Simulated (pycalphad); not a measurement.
Phase fractions of Al-0.67Zr (at.%)

CALPHAD calculation (pycalphad, COST 507 light-alloy database (1999)), 1 atm. These are 1990s assessments: newer ones move some temperatures and phases. Amounts are mole fractions of atoms.

```
T (°C)  LIQUID  AL3ZR  FCC_A1
------  ------  -----  ------
1017     1.000      -       -
937      0.990  0.010       -
857        [?]    [?]       -
777        [?]    [?]       -
697      0.975  0.025       -
617          -  0.025   0.975
537          -  0.026   0.974
457          -  0.026   0.974
377          -  0.027   0.973
297          -  0.027   0.973
```

Some entries are withheld; supply them.


- 857, LIQUID: 0.982
- 857, AL3ZR: 0.018
- 777, LIQUID: 0.977
- 777, AL3ZR: 0.023

Database names, with the compositions (at.%) that they take in these runs: AL3ZR: Al 75 Zr 25. FCC_A1 is fcc.
